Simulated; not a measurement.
# Bethe-Salpeter calculation for CaMoO4 (I4_1/a)

Aim: the lowest excitons of CaMoO4 (I4_1/a), their binding, and the absorption edge.

Program: an electronic-structure code. Level of theory: G0W0 and the Bethe-Salpeter equation on LDA, plane waves, PAW. Results are calculated unless marked as measured.

**The experiments to reproduce.**

- Gap 4.5 ± 0.05 eV: direct optical gap from absorption edge; optical absorption; bulk crystal (thin platelet cleaved from flux-grown single crystal) (“The high-pressure behavior of CaMoO4”, 2017, arxiv:1709.09825).

## 1. Set-up

Symmetry: I4_1/a, No. 88, tetragonal system. Conventional cell: a = 5.224 Å, b = 5.224 Å, c = 11.428 Å, α = 90.00°, β = 90.00°, γ = 90.00°. Nearest to Ca lie 8 O at 2.44 to 2.47 Å. Nearest to Mo lie 4 O at 1.77 Å. O has 1 Mo at 1.77 Å and 2 Ca at 2.44 to 2.47 Å nearest. Farther neighbours and most contacts between anions are not listed.

The cell and positions come from the Crystallography Open Database and are kept as given unless a step says otherwise.

## 2. The shift of the conduction bands

Now the one-shot GW correction: screening in the RPA, then the self-energy of the levels asked for. This step takes hard PAW files.

This step: G0W0 on LDA, plane waves, PAW.

input.yaml

```yaml
crystal:
  lattice:
    - [-2.6118, 2.6118, 5.71425]
    - [2.6118, -2.6118, 5.71425]
    - [2.6118, 2.6118, -5.71425]
  atoms:
    - { symbol: Ca, position: [0.75, 0.25, 0.5] }
    - { symbol: Ca, position: [0.0, 0.0, 0.0] }
    - { symbol: Mo, position: [0.25, 0.75, 0.5] }
    - { symbol: Mo, position: [0.5, 0.5, 0.0] }
    - { symbol: O, position: [0.57776, 0.98246, 0.89142] }
    - { symbol: O, position: [0.73246, 0.34104, 0.9047] }
    - { symbol: O, position: [0.09104, 0.68634, 0.10858] }
    - { symbol: O, position: [0.43634, 0.82776, 0.0953] }
    - { symbol: O, position: [0.17224, 0.26754, 0.60858] }
    - { symbol: O, position: [0.01754, 0.90896, 0.5953] }
    - { symbol: O, position: [0.65896, 0.56366, 0.39142] }
    - { symbol: O, position: [0.31366, 0.42224, 0.4047] }
kpoints:
  mp_grid: { grid: [6, 6, 6] }
hamiltonian:
  xc: lda
  pseudopotentials: { kind: paw, source: dft }
scf:
  occupations: { method: fixed }
gw:
  n_empty_bands: 524
  ecut_chi: 130.0
  qp_bands: [v4, c4]
  qp_kpoints: band_edges
  screening: { model: contour_deformation }
```

Run with:

```console
$ dft run input.yaml --threads 16 --pin off --max-ram 82944MiB --backend cuda --events-out ev --progress --plain --runs-dir out --devices 1 --max-vram 78GiB
```

Numbers of over 12 decimals in the logs are rounded to 6 here.

The log of the run:

```text
GPUs: using 1 of 1 available (devices: 1).
Engine: dft, aarch64-unknown-linux-gnu
Pseudopotentials: kind: paw
Pseudopotential: Ca, paw, valence charge 10, recommended cutoff 520 eV (normal), Ca.paw
Pseudopotential: Mo, paw, valence charge 14, recommended cutoff 500 eV (normal), Mo.paw
Pseudopotential: O, paw, valence charge 6, recommended cutoff 930 eV (normal), O.paw
Functional definition: SPW92
  exchange = slater_x
  correlation = pw_c
concurrent solve slots: 12 of 16 are kept, ahead of what memory takes: no pass of the eigensolver takes more rounds on 12
[...]
Crystal: 12 atoms, lattice volume = 155.919 Å³
Basis set: ecut = 930 eV, 9945 PW (Γ)
Bands: 60, of which v1, the nominal top of the filled ones, is band 48 counted from 1 (47 counted from 0)
Symmetry: 8 space group operations
Space group: I41/a (ITA 88), of the structure as read, at distance tolerance 5.4e-5 Å
k-points: 36 of 216
Non-local potential: Ca, projectors of the file, l = 0: 2, l = 1: 2, l = 2: 2, l = 3: 1
Non-local potential: Mo, projectors of the file, l = 0: 3, l = 1: 3, l = 2: 2, l = 3: 2
Non-local potential: O, projectors of the file, l = 0: 2, l = 1: 2, l = 2: 1
PAW form: soft (Blöchl's): semilocal exchange-correlation on the pseudo side does not see the compensation charge
PAW frozen core: Ca, regenerated for the run's functional, and the local potential with it (the file was generated under x = pbe(κ = 0.804, μ = 0.219515), c = pbe(β = 0.066725))
PAW frozen core: Mo, regenerated for the run's functional, and the local potential with it (the file was generated under x = pbe(κ = 0.804, μ = 0.219515), c = pbe(β = 0.066725))
[...]
SCF iter   5: F=—  HF=-17685.474336 eV  |F-HF|=—  |Δ(HF+E_count)|=   3.95e-2  Δρ=3.28e-3  dr2=1.85e-2  ethr=1.62e-4  ⟨swp⟩=3.1  Hψ=3490  notcnv=0  defer=359
SCF iter   6: F=—  HF=-17685.472027 eV  |F-HF|=—  |Δ(HF+E_count)|=   2.31e-3  Δρ=1.00e-3  dr2=2.04e-3  ethr=1.93e-5  ⟨swp⟩=3.0  Hψ=3072  notcnv=0  defer=360
SCF iter   7: F=—  HF=-17685.471756 eV  |F-HF|=—  |Δ(HF+E_count)|=   2.71e-4  Δρ=3.44e-4  dr2=1.78e-4  ethr=2.12e-6  ⟨swp⟩=2.0  Hψ=2869  notcnv=0  defer=360
SCF iter   8: F=—  HF=-17685.471736 eV  |F-HF|=—  |Δ(HF+E_count)|=   2.00e-5  Δρ=5.12e-5  dr2=4.78e-6  ethr=1.86e-7  ⟨swp⟩=2.0  Hψ=2526  notcnv=0  defer=351
SCF iter   9: F=-17685.471737 eV  HF=-17685.471737 eV  |F-HF|=4.92e-8  |Δ(HF+E_count)|=   5.28e-7  Δρ=8.60e-6  dr2=9.42e-8  ethr=1.04e-10  ⟨swp⟩=14.0  Hψ=13339  notcnv=0
SCF 1 converged in 9 iterations: F = -17685.471737 eV  dr2 = 9.42e-8
[...]
SCF converged after 9 iterations
[...]
28    52     10.7952   -16.1039    -4.2639   -21.9710  0.7743    12.4313    12.3984  root
    29    45      6.0258   -25.4112     4.3735   -20.4684  0.7371     5.4513     5.4566  root
    29    46      6.1105   -25.1863     4.3058   -20.3313  0.7376     5.5564     5.5613  root
    29    47      6.2549   -25.4517     4.2282   -20.6928  0.7404     5.7199     5.7242  root
    29    48      6.3417   -25.6170     4.2324   -20.8611  0.7411     5.8141     5.8181  root
    29    49     10.3141   -15.6125    -4.3931   -21.6351  0.7758    11.9776    11.9435  root
    29    50     10.4983   -16.0941    -4.3463   -22.0470  0.7712    12.1398    12.1050  root
    29    51     10.7211   -15.9667    -4.3464   -21.9352  0.7751    12.3770    12.3432  root
[...]
35    49     10.2392   -15.0671    -4.4849   -21.1316  0.7807    11.8500    11.8188  root
    35    50     10.2392   -15.0671    -4.4849   -21.1316  0.7807    11.8500    11.8188  root
    35    51     10.5172   -15.7964    -4.3676   -21.7697  0.7779    12.1553    12.1229  root
    35    52     10.5172   -15.7964    -4.3676   -21.7697  0.7779    12.1553    12.1229  root
```

Wall time 6 min (1 × NVIDIA GB200 (shared by 2 runs) with 16 threads of Arm Neoverse V2, shared host); peak memory 6.8 GiB.

Numbers from this step:

```yaml
bands_summed: 572
rpa_eps_infinity_on_this_mesh_eigenvalues: 3.859, 3.859, 3.897
plane_waves_in_the_screening_matrix: 551
q_points_in_the_mesh: 216
g0w0_gap_on_the_mesh: 5.492 eV
k_of_the_valence_top: 0, 0, 0
k_of_the_conduction_bottom: 0, 0, 0
starting_gap_on_the_mesh: 3.412 eV
z_at_the_valence_top: 0.7406
z_at_the_conduction_bottom: 0.7816
least_direct_g0w0_gap_on_the_computed_points: 5.492 eV
```

The gap on the mesh goes from 3.41 eV to 5.49 eV, a correction of +2.08 eV. Between the two edge states, bare exchange in place of the xc potential would open the gap by 10.90 eV, and correlation takes back 8.82 eV.

The least gap on the mesh changes by +2.080 eV; this is taken as a rigid shift (scissors) of the empty bands in the next step. The G0W0 run used hard PAW files, the next step default PAW.

## 3. The Bethe-Salpeter equation

Light makes an electron and a hole together. The Bethe-Salpeter equation adds their screened attraction and their exchange, in a window of bands around the gap. The screening is rebuilt for this mesh, statically, with 253 empty bands and 150 eV, which need not match the G0W0 run that gave the shift.

This step: Bethe-Salpeter equation with static RPA screening on LDA, plane waves, PAW.

input.yaml, the sections that differ from step 2:

```yaml
kpoints:
  mp_grid: { grid: [8, 8, 8] }
hamiltonian:
  xc: lda
gw:
  n_empty_bands: 253
  ecut_chi: 150
  qp_bands: [v1, c1]
  qp_kpoints: []
  bse:
    transition_bands: [v7, c8]
    qp_source: scissors
    spin: both
    broadening: 0.15
    e_max: 9
    de: 0.1
    n_excitons: 12
    scissors: 2.08
# crystal, scf: as in step 2
```

The log of the run:

```text
GPUs: using 1 of 1 available (devices: 1).
[...]
device memory: the entry about to start is reckoned to put 8.9 GiB on a device that reports 167.9 GiB free (of which the cap on the GPU budget leaves the run 78.0 GiB)
GPU FFT provider: cuFFT
GPU libraries: cuBLAS 13.8.1, cuFFT 12.4.0, cuSOLVER 12.3.2
GPU matrix products: emulated (plane waves: as basis.precision tells), large ones in fixed point in workspaces of 1.00 GiB
Crystal: 12 atoms, lattice volume = 155.919 Å³
Basis set: ecut = 420 eV, 3067 PW (Γ)
Bands: 60, of which v1, the nominal top of the filled ones, is band 48 counted from 1 (47 counted from 0)
[... 1 set-up line left out ...]
[...]
k-points: 78 of 512
[...]
GPU buffer pool allocated for 110592 grid points (all kernels)
GPU transforms: local potential and band sums: pruned to the plane-wave sphere, on 45×45×45
[...]
SCF iter   1: F=—  HF=-17683.891544 eV  |F-HF|=—  |Δ(HF+E_count)|=         —  Δρ=1.72e-2  dr2=4.14e-1  ethr=1.77e-3  ⟨swp⟩=5.0  Hψ=16576  notcnv=0  defer=751
[...]
SCF iter   7: F=-17683.791437 eV  HF=-17683.791437 eV  |F-HF|=7.59e-9  |Δ(HF+E_count)|=   5.77e-7  Δρ=5.00e-6  dr2=4.39e-8  ethr=1.04e-10  ⟨swp⟩=13.1  Hψ=21176  notcnv=0
SCF 1 converged in 7 iterations: F = -17683.791437 eV  dr2 = 4.39e-8
[...]
NSCF: frozen V_eff on 78 k-points, pencils in batches of 32, up to order 240
the band table was solved once the SCF had ended and its energy, with any forces and stress, was formed, with the checks that follow a solve (17140 applications of the Hamiltonian). They found nothing against the state; the energy, forces and stress were not computed again (output.eigenvalues in the input reference)
[...]
NSCF: frozen V_eff on 78 k-points
G₀W₀ screening: q 1/78
[... further progress lines ...]
BSE kernel: spin channel 1/2
BSE solve: spin channel 1/2
BSE kernel: spin channel 2/2
BSE solve: spin channel 2/2
[...]
SCF converged after 7 iterations
Free energy (F): -17683.791437 eV
[...]
Internal energy: -17683.791437 eV  (E = F + TS)
E sigma→0 (E₀):  -17683.791437 eV
Fermi energy:    6.603814 eV
[...]
--- Band table (eV; the first three rows and the last of 78) ---
  k-point 0: bands = [... 44 lower, 5.9091, 6.2713, 6.6038, 6.6038, 10.0173, 10.4477, 10.7813, 10.8216, ... 8 higher]
  k-point 1: bands = [... 44 lower, 5.9561, 6.2428, 6.4525, 6.5506, 10.0945, 10.4969, 10.7722, 10.8509, ... 8 higher]
  k-point 2: bands = [... 44 lower, 6.0766, 6.1413, 6.1587, 6.4271, 10.2277, 10.6253, 10.6311, 10.9446, ... 8 higher]
  k-point 77: bands = [... 44 lower, 6.1629, 6.1629, 6.5347, 6.5347, 10.2354, 10.2354, 10.5134, 10.5134, ... 8 higher]
--- G₀W₀: static screening alone, 512 q-points, 253 empty bands' worth ---
  eigenvalues of the whole cell's RPA ε∞ on this k-mesh (on a slab, of 1 + 4πα/V) = 3.8499, 3.8499, 3.8882; static W/v taken at q = 0 is 0.259017
  bands read: the sum over 301 bands ends inside a degenerate multiplet in 6 slots, whose members it reads at an even weight; the widest, k=4: bands 301 to 302 (counted from 1) at 1/2 each
  no quasiparticle row is asked (gw.qp_kpoints: []): no self-energy is formed
--- BSE, the full Hamiltonian: transition bands 42..56 (1-based), QP source scissors Δ = 2.0800 eV, η = 0.1500 eV ---
  direct gap over the transition bands E_g = 5.4935 eV
  independent-particle ε₂ (isotropic): the first peak in photon energy that reaches 0.5 of the largest value on the photon grid stands at 6.6000 eV
  singlet: D = 28790 transitions (at most N_k N_v N_c = 512·8·9), matrices of 2486.94 MB by symmetry, their asymmetry as assembled 6.83e-18
    solver: dense (28790 poles)
    ε₂ (isotropic): the first peak in photon energy that reaches 0.5 of the largest value on the photon grid stands at 5.4000 eV
    lowest excitons Ω (binding E_g − Ω): Ω1 = 4.3707 eV (1.1228 eV) Ω2 = 4.4268 eV (1.0666 eV) Ω3 = 4.4268 eV (1.0666 eV)
  triplet (exchange-off; dark — its exciton energies are the physical product): D = 28790 transitions (at most N_k N_v N_c = 512·8·9), matrices of 2486.94 MB by symmetry, their asymmetry as assembled 6.83e-18
    solver: dense (28790 poles)
[...]
```

It took 4.9 min on 1 × NVIDIA GB200 (shared by 2 runs) with 16 threads; peak memory 12 GiB; 37 min of CPU time.

bse_excitons_triplet.tsv:

```text
# bse excitons: channel = triplet (dark — its exciton energies are the physical product), n_excitons = 12 (ranked ascending in energy_ev)
# transition_bands = [42, 56] (1-based inclusive; [v7, c8]), kernel dimension D = 28790 (at most N_k N_v N_c = 512 x 8 x 9), memory of the matrices that symmetry leaves = 2486938048 bytes
# qp_source = scissors, shift_ev = 2.080000
# broadening_ev = 0.150000
# hamiltonian = full (excitation and de-excitation coupled)
# exchange_cutoff = none
# solver = dense
# direct_gap_ev = 5.493451
# matrix_asymmetry = 6.829800e-18
# rank	energy_ev	weight_ang2	binding_ev
1	4.227772	0.000000e0	1.265679
2	4.238248	0.000000e0	1.255203
3	4.238248	0.000000e0	1.255203
4	4.325557	0.000000e0	1.167893
5	4.407594	7.602854e1	1.085857
6	4.407594	7.602854e1	1.085857
7	4.408197	0.000000e0	1.085253
8	4.422106	1.633738e2	1.071345
9	4.538017	0.000000e0	0.955433
10	4.538017	0.000000e0	0.955433
11	4.616197	0.000000e0	0.877254
12	4.645167	6.571292e1	0.848283
```

This step gave:

```
RPA ε∞ on this mesh (eigenvalues)                              : 3.850, 3.850, 3.888
lowest singlet exciton                                         : 4.371 eV
binding of the lowest state below the direct gap               : 1.123 eV
first strong exciton (over a fiftieth of the strongest listed) : 4.624 eV
direct gap of the transition levels                            : 5.493 eV
transitions in the window                                      : 28790
lowest triplet exciton                                         : 4.228 eV
triplet binding                                                : 1.266 eV
```

The lowest singlet stands at 4.371 eV, 1.123 eV under the least direct gap on its mesh.

Singlet. Lines of the exciton spectrum (strongest = 100):

| position (eV) | lines merged | label | weight, relative |
| --- | --- | --- | --- |
| 4.371 | 1 | binding 1.123 eV | 0.0 |
| 4.427 | 2 | binding 1.067 eV | 0.0 |
| 4.482 | 1 | binding 1.012 eV | 0.0 |
| 4.624 | 2 | binding 0.870 eV | 6.3 |
| 4.764 | 1 | binding 0.730 eV | 0.0 |
| 4.770 | 1 | binding 0.724 eV | 100 |
| 4.827 | 2 | binding 0.666 eV | 0.0 |
| 4.951 | 2 | binding 0.543 eV | 3.2 |

Labels count from the least direct gap. A state built on deeper or higher bands can be bound though it lies near or above that gap.

The ε₂ has structure finer than the step of the table below, so its rows give means over 0.5 eV, whole bins alone (the curve runs from 0 to 9 eV). Peaks (eV: height): BSE xx=yy 5.60: 1.63, 8.60: 3.13; BSE zz 5.40: 2.25, 6.90: 2.31, 7.50: 2.20, 8.70: 2.56; no interaction, no local fields xx=yy 6.70: 5.94, 8.30: 2.42; no interaction, no local fields zz 6.40: 5.59, 8.40: 2.69.

Lorentzian half-width 0.15 eV; transition window only. Limits: finite bands, cutoff and mesh; no spin-orbit coupling. Table of ε₂ by photon energy; means over each step:

| photon energy (eV) | BSE xx=yy | BSE zz | no interaction, no local fields xx=yy | no interaction, no local fields zz |
| --- | --- | --- | --- | --- |
| 0.5 | 0.00244 | 0.00306 | 0.00310 | 0.00297 |
| 1.0 | 0.00506 | 0.00641 | 0.00641 | 0.00613 |
| 1.5 | 0.00811 | 0.0104 | 0.0102 | 0.00973 |
| 2.0 | 0.0119 | 0.0156 | 0.0147 | 0.0141 |
| 2.5 | 0.0170 | 0.0231 | 0.0206 | 0.0196 |
| 3.0 | 0.0246 | 0.0353 | 0.0286 | 0.0273 |
| 3.5 | 0.0372 | 0.0591 | 0.0403 | 0.0384 |
| 4.0 | 0.0637 | 0.126 | 0.0591 | 0.0562 |
| 4.5 | 0.159 | 0.664 | 0.0932 | 0.0883 |
| 5.0 | 0.698 | 1.45 | 0.169 | 0.158 |
| 5.5 | 1.49 | 1.88 | 0.444 | 0.395 |
| 6.0 | 1.44 | 1.27 | 2.37 | 2.22 |
| 6.5 | 1.31 | 1.22 | 5.48 | 5.27 |
| 7.0 | 1.58 | 1.88 | 4.37 | 4.21 |
| 7.5 | 2.20 | 2.06 | 2.13 | 1.91 |
| 8.0 | 2.33 | 2.07 | 2.10 | 1.91 |
| 8.5 | 2.90 | 2.01 | 2.25 | 2.50 |

## 4. What came out

| Quantity | Value |
| --- | --- |
| direct gap of the transition levels | 5.493 eV |
| lowest singlet exciton | 4.371 eV |
| binding of the lowest state below the direct gap | 1.123 eV |
| first strong exciton (over a fiftieth of the strongest listed) | 4.624 eV |
| lowest triplet exciton | 4.228 eV |
| BSE settings | 8×8×8 mesh, bands v7 to c8, scissors 2.08 eV, screening to 150 eV, broadening 0.15 eV |
| known limits | not at the basis limit; no spin-orbit coupling |

In words: The lowest singlet lies at 4.371 eV, 1.123 eV below the direct gap of 5.493 eV; it is dark (under 2 % of the strongest listed), and the first strong state is at 4.624 eV. The lowest triplet lies 143 meV below the lowest singlet, which need not be its partner. Averaged over the axes and within the window, the tallest peak of ε₂ lies at 6.6 eV without the electron-hole interaction and at 8.7 eV with it (not always the same feature), and its height goes from 5.7 to 2.9; the share of the area under ε₂ that lies below the direct gap goes from 3 % (broadening alone) to 14 %. One cell of this mesh carries a screened Coulomb term of about 0.25 eV (Madelung constant of a cube times e² over ε∞ and the supercell's size, a rough estimate for this lattice), and the binding is 4.6 times that, so the term does not set it; only a second mesh can show it settled. The first bright state at 4.62 eV stands beside the measured 4.5 ± 0.05 eV (direct, 2017). A rigid shift treats all transitions alike. In the G0W0 table the openings from the upper filled bands to the empty bands at the same k run from +2.08 to +2.21 eV (median +2.15), where the shift is +2.08 eV, so peaks stand off by such differences. Screening is static and electronic alone, with no phonons, and the spectrum holds only transitions inside the band window. The many-body steps are scalar-relativistic: spin-orbit coupling is not in them.

[Paths, hosts, dates, memory and timing lines, banners, echoed tables and standing remarks are left out of the program output.]

[Logs are printed without paths, hosts, clocks, repeated set-up lines and the standing remarks that a program may print on its own settings, such as how far it seeks lower states.]

[Runs of the session that timed out or met a known fault of the program may be left out.]

[Cells called generated may have been cut or substituted from an entry of the Crystallography Open Database or the Materials Project.]

[Hosts, paths, dates, database ids (printed as entryN), source tags and the programs' standing remarks are cut or masked in the printed files.]
